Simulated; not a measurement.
System: CsZnBrCl2 (perovskite-derived) (P4/mmm).

```cif
data_structure
_symmetry_space_group_name_H-M 'P 1'
_symmetry_Int_Tables_number 1
_cell_length_a 5.1117
_cell_length_b 5.1117
_cell_length_c 5.3230
_cell_angle_alpha 90.000
_cell_angle_beta 90.000
_cell_angle_gamma 90.000
_cell_volume 139.09
loop_
_atom_site_label
_atom_site_type_symbol
_atom_site_fract_x
_atom_site_fract_y
_atom_site_fract_z
_atom_site_occupancy
Cs1 Cs 0.00000 0.00000 0.00000 1
Zn2 Zn 0.50000 0.50000 0.50000 1
Br3 Br 0.50000 0.50000 0.00000 1
Cl4 Cl 0.50000 0.00000 0.50000 1
Cl5 Cl 0.00000 0.50000 0.50000 1
```

The structure was relaxed with PBE. The runs that relaxed it are not among those shown. Spin-orbit coupling is left out unless a run names it.

Gaps computed with an electronic-structure code without a self-energy: PBE 0.74 eV and PBE+SOC 0.63 eV.

Question: Estimate the G0W0@PBE gap with 4×4×4 mesh, 700 empty bands, screening to 170 eV, PAW set soft_1 files.

About 2.64 eV: on its mesh the run moves the gap from 0.74 eV by +1.90 eV. Spin-orbit coupling is not in that value; its −0.11 eV at the PBE level would bring it to about 2.53 eV. Bands and cutoff are finite, so the gap is not at the basis limit. The miss can reach some tenths of an eV and take either sign; the mesh is an error of its own. The 4×4×4 mesh is coarse for this cell (its supercell is 20 Å along the shortest edge). The RPA ε∞ on it, from the PBE start, is 4.33 and 4.93; such meshes misread the long-range screening, most where the gap is narrow. A d shell, filled or nearly so, lies near the gap. One-shot GW converges very slowly in bands there, not always from below, and on a semilocal start the gap tends to come out low; starts rich in exact exchange can overshoot instead. The many-body steps are scalar-relativistic: spin-orbit coupling is not in them.

Wall times in the study that this comes from, which may hold more runs than are used here (CsZnBrCl2, 5 atoms, k-mesh 4×4×4, cutoff 420 eV), all on 1 × NVIDIA H100 80GB HBM3 (shared by up to 6 runs) with 2 threads of AMD EPYC 7R13 (Zen 3), shared host:

| run | level | empty bands | screening cutoff | frequencies | wall time |
| --- | --- | --- | --- | --- | --- |
| SCF and bands | PBE | – | – | – | 11 s |
| G0W0 | PBE | 700 | 170 eV | contour deformation | 56 s |
| SCF and bands | PBE, spin-orbit | – | – | – | 5.7 s |

[Paths, hosts, dates, memory and timing lines, banners, echoed tables and standing remarks are left out of the program output.]

[Logs are printed without paths, hosts, clocks, repeated set-up lines and the standing remarks that a program may print on its own settings, such as how far it seeks lower states.]

[Runs of the session that timed out or met a known fault of the program may be left out.]

[Cells called generated may have been cut or substituted from an entry of the Crystallography Open Database or the Materials Project.]

[Hosts, paths, dates, database ids (printed as entryN), source tags and the programs' standing remarks are cut or masked in the printed files.]
